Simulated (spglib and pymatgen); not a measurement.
**LuInNi: one structure**

```
LuInNi
1.0
    7.34395     0.00000     0.00000
   -3.67197     6.36005     0.00000
    0.00000     0.00000     3.65198
Lu In Ni
3 3 3
Direct
  0.59011   0.00000   0.00000
  0.40989   0.40989   0.00000
  0.00000   0.59011   0.00000
  0.25742   0.00000   0.50000
  0.74258   0.74258   0.50000
  0.00000   0.25742   0.50000
  0.33333   0.66667   0.50000
  0.66667   0.33333   0.50000
  0.00000   0.00000   0.00000
```

**Question.** Compute the reciprocal basis b1, b2, b3 (a_i·b_j = 2π δ_ij).

**Answer.** rows in 1/Å:
```
0.8556  0.4940  0.0000
0.0000  0.9879  0.0000
0.0000  0.0000  1.7205
```

Zone volume 1.454 Å⁻³.

**Question.** How many irreducible k-points remain of a Γ-centred 12×12×12 mesh, with time reversal?

**Answer.** 133 of 1728.

Coordinates from mp-1206494 of the Materials Project (computed, not measured). Analysis: spglib and pymatgen, 0.01 Å.
